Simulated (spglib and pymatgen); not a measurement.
Space group R-3m, hexagonal axes (No. 166); a = 5.7688 Å, b = 5.7688 Å, c = 14.6729 Å, α = 90.00°, β = 90.00°, γ = 120.00°

```json
[
 {"atom": "Rh", "site": "9e", "symmetry": ".2/m", "x": "0.0000", "y": "0.5000", "z": "0.0000"},
 {"atom": "Pb", "site": "3a", "symmetry": "-3m", "x": "0.0000", "y": "0.0000", "z": "0.0000"},
 {"atom": "Pb", "site": "3b", "symmetry": "-3m", "x": "0.0000", "y": "0.0000", "z": "0.5000"},
 {"atom": "Se", "site": "6c", "symmetry": "3m", "x": "0.0000", "y": "0.0000", "z": "0.2131"}
]
```

### Question
List all atoms of the conventional cell.

### Answer
21 atoms, in fractional coordinates:

```tsv
atom	x	y	z
Rh	0.0000	0.5000	0.0000
Rh	0.1667	0.3333	0.3333
Rh	0.1667	0.8333	0.3333
Rh	0.3333	0.1667	0.6667
Rh	0.5000	0.0000	0.0000
Rh	0.5000	0.5000	0.0000
Rh	0.6667	0.8333	0.3333
Rh	0.8333	0.1667	0.6667
Rh	0.8333	0.6667	0.6667
Pb	0.0000	0.0000	0.0000
Pb	0.3333	0.6667	0.6667
Pb	0.6667	0.3333	0.3333
Pb	0.0000	0.0000	0.5000
Pb	0.3333	0.6667	0.1667
Pb	0.6667	0.3333	0.8333
Se	0.0000	0.0000	0.2131
Se	0.0000	0.0000	0.7869
Se	0.3333	0.6667	0.4536
Se	0.3333	0.6667	0.8798
Se	0.6667	0.3333	0.1202
Se	0.6667	0.3333	0.5464
```

Structure: Materials Project mp-1077854, relaxed with DFT. (spglib and pymatgen; tolerance 0.01 Å.)
